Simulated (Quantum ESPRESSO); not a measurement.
## A self-consistent single point of CoAl (P1, 2 atoms in the cell) with Quantum ESPRESSO

Method: PBE, PSlibrary PAW (PBE) pseudopotentials (plane waves; Quantum ESPRESSO 7.5).

Input as run:

```fortran
&control
 calculation = 'scf',
 prefix = 'run',
 outdir = './tmp/',
 pseudo_dir = './',
 tprnfor = .true.,
 tstress = .true.,
/
&system
 ibrav = 0,
 celldm(1) = 5.40461672,
 nat = 2,
 ntyp = 2,
 ecutwfc = 50,
 ecutrho = 300,
 occupations = 'smearing',
 smearing = 'gauss',
 degauss = 0.0099958,
/
&electrons
 conv_thr = 1.0d-10,
 mixing_beta = 0.3,
/
ATOMIC_SPECIES
Al    26.9815  Al.pbe-n-kjpaw_psl.1.0.0.UPF
Co    58.9332  Co.pbe-n-kjpaw_psl.1.0.0.UPF
ATOMIC_POSITIONS crystal
Al    0.49913200    0.50152100    0.49022400
Co    0.00086800   -0.00152100    0.00977600
K_POINTS automatic
8 8 8  0 0 0
CELL_PARAMETERS alat
   1.00000000     0.00000000     0.00000000
   0.00000000     1.00000000     0.00000000
   0.00000000     0.00000000     1.00000000
```

The program printed (abridged):

```
     file Al.pbe-n-kjpaw_psl.1.0.0.UPF: wavefunction(s)  3S 3P renormalized
     file Co.pbe-n-kjpaw_psl.1.0.0.UPF: wavefunction(s)  4S 3D renormalized
     G-vector sticks info
     --------------------
     sticks:   dense  smooth     PW     G-vecs:    dense   smooth      PW
     Sum         697     465    145                13805     7497    1365

     bravais-lattice index     =            0
     lattice parameter (alat)  =       5.4046  a.u.
     unit-cell volume          =     157.8682 (a.u.)^3
     number of atoms/cell      =            2
     number of atomic types    =            2
     number of electrons       =        12.00
     number of Kohn-Sham states=           10
     kinetic-energy cutoff     =      50.0000  Ry
     charge density cutoff     =     300.0000  Ry
     scf convergence threshold =      1.0E-10
     mixing beta               =       0.3000
     number of iterations used =            8  plain     mixing
     Exchange-correlation= SLA  PW   PBX  PBC
                           (   1   4   3   4   0   0   0)

     crystal axes: (cart. coord. in units of alat)
               a(1) = (   1.000000   0.000000   0.000000 )
               a(2) = (   0.000000   1.000000   0.000000 )
               a(3) = (   0.000000   0.000000   1.000000 )

     reciprocal axes: (cart. coord. in units 2 pi/alat)
               b(1) = (  1.000000  0.000000  0.000000 )
               b(2) = (  0.000000  1.000000  0.000000 )
               b(3) = (  0.000000  0.000000  1.000000 )

     ./Al.pbe-n-kjpaw_psl.1.0.0.UPF
     Pseudo is Projector augmented-wave + core cor, Zval =  3.0
     Shape of augmentation charge: PSQ
     Using radial grid of 1135 points,  6 beta functions with:
     Q(r) pseudized with 0 coefficients

     ./Co.pbe-n-kjpaw_psl.1.0.0.UPF
     Pseudo is Projector augmented-wave + core cor, Zval =  9.0
     Shape of augmentation charge: PSQ
     Using radial grid of 1193 points,  6 beta functions with:
     Q(r) pseudized with 0 coefficients

     atomic species   valence    mass     pseudopotential
     Al                3.00    26.98150     Al( 1.00)
     Co                9.00    58.93320     Co( 1.00)

     No symmetry found

   Cartesian axes

     site n.     atom                  positions (alat units)
         1        Al     tau(   1) = (   0.4991320   0.5015210   0.4902240  )
         2        Co     tau(   2) = (   0.0008680  -0.0015210   0.0097760  )

     number of k points=   260  Gaussian smearing, width (Ry)=  0.0100

     Number of k-points >= 100: set verbosity='high' to print them.

     Dense  grid:    13805 G-vectors     FFT dimensions: (  30,  30,  30)

     Smooth grid:     7497 G-vectors     FFT dimensions: (  25,  25,  25)

     Initial potential from superposition of free atoms

     starting charge      11.9975, renormalised to      12.0000

     Self-consistent Calculation

     iteration #  1     ecut=    50.00 Ry     beta= 0.30
     Davidson diagonalization with overlap
     ethr =  1.00E-02,  avg # of iterations =  4.5

     total energy              =    -201.58104192 Ry
     estimated scf accuracy    <       0.18312384 Ry

     iteration #  2     ecut=    50.00 Ry     beta= 0.30
     Davidson diagonalization with overlap
     ethr =  1.53E-03,  avg # of iterations =  2.3

     total energy              =    -201.62333364 Ry
     estimated scf accuracy    <       0.30512095 Ry

     iteration #  3     ecut=    50.00 Ry     beta= 0.30
     Davidson diagonalization with overlap
     ethr =  1.53E-03,  avg # of iterations =  1.0

     total energy              =    -201.64316379 Ry
     estimated scf accuracy    <       0.01352268 Ry

   [... 9 blocks of this kind left out ...]

     iteration # 13     ecut=    50.00 Ry     beta= 0.30
     Davidson diagonalization with overlap
     ethr =  4.16E-11,  avg # of iterations =  1.6

     total energy              =    -201.64699320 Ry
     estimated scf accuracy    <          4.1E-10 Ry

     iteration # 14     ecut=    50.00 Ry     beta= 0.30
     Davidson diagonalization with overlap
     ethr =  3.41E-12,  avg # of iterations =  2.7

     End of self-consistent calculation

     Number of k-points >= 100: set verbosity='high' to print the bands.

     the Fermi energy is    12.0858 ev

!    total energy              =    -201.64699320 Ry
     estimated scf accuracy    <          2.2E-11 Ry
     smearing contrib. (-TS)   =      -0.00070333 Ry
     internal energy E=F+TS    =    -201.64628987 Ry

     The total energy is F=E-TS. E is the sum of the following terms:
     one-electron contribution =      -8.74141154 Ry
     hartree contribution      =      18.98328825 Ry
     xc contribution           =     -35.41307218 Ry
     ewald contribution        =     -55.25215810 Ry
     one-center paw contrib.   =    -121.22293629 Ry

     convergence has been achieved in  14 iterations

     Forces acting on atoms (cartesian axes, Ry/au):

     atom    1 type  1   force =     0.00140345   -0.00245850    0.01564745
     atom    2 type  2   force =    -0.00140345    0.00245850   -0.01564745

     Total force =     0.022488     Total SCF correction =     0.000001

          total   stress  (Ry/bohr**3)                   (kbar)     P=      -16.76
  -0.00010990  -0.00000050   0.00000317          -16.17       -0.07        0.47
  -0.00000050  -0.00011010  -0.00000556           -0.07      -16.20       -0.82
   0.00000317  -0.00000556  -0.00012181            0.47       -0.82      -17.92

   JOB DONE.
```

The run converged in 14 iterations.

The starting cell has typed, rounded lattice constants, without a prior relaxation at this level. Its atoms were displaced at random from the sites of space group no. 221. Spin polarisation is off.

Cost on one core of a shared machine: roughly 50 s.
